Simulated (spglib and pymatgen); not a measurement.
Simulated powder pattern, Co Kα, λ = 1.79026 Å (kinematic, ideal powder, no thermal factors, no anomalous dispersion; the 14 strongest lines at most, above 1 %, up to 2θ = 90°):

```json
[
 {"2θ (°)": "27.57", "I/Imax (%)": "31"},
 {"2θ (°)": "28.37", "I/Imax (%)": "39"},
 {"2θ (°)": "29.82", "I/Imax (%)": "100"},
 {"2θ (°)": "29.87", "I/Imax (%)": "78"},
 {"2θ (°)": "32.46", "I/Imax (%)": "53"},
 {"2θ (°)": "36.06", "I/Imax (%)": "20"},
 {"2θ (°)": "40.29", "I/Imax (%)": "73"},
 {"2θ (°)": "42.33", "I/Imax (%)": "28"},
 {"2θ (°)": "43.10", "I/Imax (%)": "37"},
 {"2θ (°)": "44.69", "I/Imax (%)": "45"},
 {"2θ (°)": "50.18", "I/Imax (%)": "21"},
 {"2θ (°)": "52.41", "I/Imax (%)": "35"},
 {"2θ (°)": "56.35", "I/Imax (%)": "19"},
 {"2θ (°)": "61.50", "I/Imax (%)": "22"}
]
```

Q: Pick the candidate that matches the pattern.
(A) SiS2, P2₁/c (No. 14), a = 7.4453 Å, b = 7.6284 Å, c = 15.0985 Å, α = γ = 90.00°, β = 101.88°
(B) NdB4, P4/mbm (No. 127), a = b = 7.2393 Å, c = 4.1206 Å, α = β = γ = 90.00°
(C) Nd2S3, Pnma (No. 62), a = 7.5125 Å, b = 4.0542 Å, c = 15.6663 Å, α = β = γ = 90.00°
(D) As2S3, P2₁/c (No. 14), a = 4.4718 Å, b = 10.0422 Å, c = 12.1989 Å, α = γ = 90.00°, β = 110.99°

A: C, Nd2S3, Pnma (No. 62), a = 7.5125 Å, b = 4.0542 Å, c = 15.6663 Å, α = β = γ = 90.00°

Other candidates: As2S3, DFT-relaxed, Materials Project mp-641; SiS2, DFT-relaxed, Materials Project mp-1194773; NdB4, DFT-relaxed, Materials Project mp-1632.

Structure: Materials Project mp-438, relaxed with DFT. (spglib and pymatgen; tolerance 0.01 Å.)
